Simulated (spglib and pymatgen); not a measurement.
PrAlCu in P-62m

Space group P-62m (No. 189); a = 7.277 Å, b = 7.277 Å, c = 4.077 Å, α = 90.00°, β = 90.00°, γ = 120.00°

```csv
atom,site,symmetry,x,y,z
Pr,3g,m2m,0.4199,0.4199,0.5000
Al,3f,m2m,0.0000,0.2237,0.0000
Cu,2c,-6..,0.3333,0.6667,0.0000
Cu,1b,-62m,0.0000,0.0000,0.5000
```

All Al atoms are moved by 0.15 Å along [110], the rest is kept.

Problem. What space group results, and how do the sites split?

Solution. Orthorhombic, point group mm2 (order 4, from 12), Pearson symbol oS18. (No energy is implied.) Sites in one of the equivalent settings:

Space group Amm2 (No. 38); a = 4.077 Å, b = 12.605 Å, c = 7.277 Å, α = 90.00°, β = 90.00°, γ = 90.00°

```json
[
 {"atom": "Pr", "site": "2b", "symmetry": "mm2", "x": "0.5000", "y": "0.5000", "z": "0.9198"},
 {"atom": "Pr", "site": "4e", "symmetry": "m..", "x": "0.5000", "y": "0.2901", "z": "0.2901"},
 {"atom": "Al", "site": "2a", "symmetry": "mm2", "x": "0.0000", "y": "0.0000", "z": "0.7969"},
 {"atom": "Al", "site": "4d", "symmetry": "m..", "x": "0.0000", "y": "0.1119", "z": "0.1325"},
 {"atom": "Cu", "site": "4d", "symmetry": "m..", "x": "0.0000", "y": "0.3333", "z": "0.0000"},
 {"atom": "Cu", "site": "2b", "symmetry": "mm2", "x": "0.5000", "y": "0.5000", "z": "0.5000"}
]
```

Structure: Materials Project mp-1078692, relaxed with DFT. Analysis: spglib and pymatgen, 0.01 Å.
